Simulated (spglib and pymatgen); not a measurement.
**Ca₂H₆Os in Fm-3m**

Space group Fm-3m (No. 225); a = b = c = 7.230 Å, α = β = γ = 90.00°

| atom | site | symmetry | x | y | z |
|---|---|---|---|---|---|
| Ca | 8c | -43m | 0.2500 | 0.2500 | 0.2500 |
| H | 24e | 4m.m | 0.0000 | 0.0000 | 0.2372 |
| Os | 4a | m-3m | 0.0000 | 0.0000 | 0.0000 |

Problem. Do the factor-group analysis of the Γ-point phonons.

Solution. Point group m-3m, 9 atoms in the primitive cell, 27 modes. Γ = A1g + Eg + T1g + 2T2g + 4T1u + T2u. Acoustic: T1u. IR active: 3T1u. Raman active: A1g + Eg + 2T2g. Silent: T1g + T2u. (Labels as in phonopy's character tables, standard setting.)

The structure is the DFT-relaxed one (GGA, GGA+U or r2SCAN) of Materials Project entry mp-1207196. Analysis: spglib and pymatgen, 0.01 Å.
